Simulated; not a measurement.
**How a calculation on a sheet of BeBr2 (3 atoms in the cell) responds to its settings**

```yaml
crystal:
  lattice:
    - [2.96636, 0.00000, 0.00000]
    - [-1.48318, 2.56894, 0.00000]
    - [0.00000, 0.00000, 16.79024]
  atoms:
    - { symbol: Be, position: [0.66667, 0.33333, 0.50000] }
    - { symbol: Br, position: [0.33333, 0.66667, 0.41691] }
    - { symbol: Br, position: [0.33333, 0.66667, 0.58309] }
```

Base run A: PBE run with an electronic-structure code, self-consistent single point.

Its settings: kpoints.mp_grid.grid = 9 9 1; hamiltonian.xc = pbe; hamiltonian.pseudopotentials = {kind: paw} (the program's default PAW files); scf.occupations.method = fermi_dirac; scf.occupations.width = 0.1 eV.

The starting cell was generated: these elements placed on a structure prototype, without a prior relaxation; it need not be a known phase or ordering of this composition. Its lattice was rescaled in the plane by a random factor within 2.5 % of one. In the base run, forces exceed 1 eV/Å. Another mesh or the band path of this cell gives a smaller gap, so this value is not converged in the mesh.

Runs:
- B: hamiltonian.pseudopotentials: {kind: paw} (the program's default PAW files) → {kind: paw, source: dft}
- C: hamiltonian.pseudopotentials: {kind: paw} (the program's default PAW files) → {kind: paw, level: accurate}
- D: hamiltonian.pseudopotentials: {kind: paw} (the program's default PAW files) → {kind: nc, source: dft}

| run | largest force (eV/Å) | gap on the mesh (eV) | valence electrons |
|---|---|---|---|
| A | 2.846 | 1.549 | 16 |
| B | 2.837 | 1.558 | 38 |
| C | 2.837 | 1.558 | 38 |
| D | 2.842 | 1.557 | 18 |

Run B against A: The largest force hardly changes (2.846 to 2.837 eV/Å) and the gap on the mesh hardly changes (1.549 to 1.558 eV).

Run D against A: The largest force hardly changes (2.846 to 2.842 eV/Å) and the gap on the mesh moves little (1.549 to 1.557 eV).

Keys are those of the program.
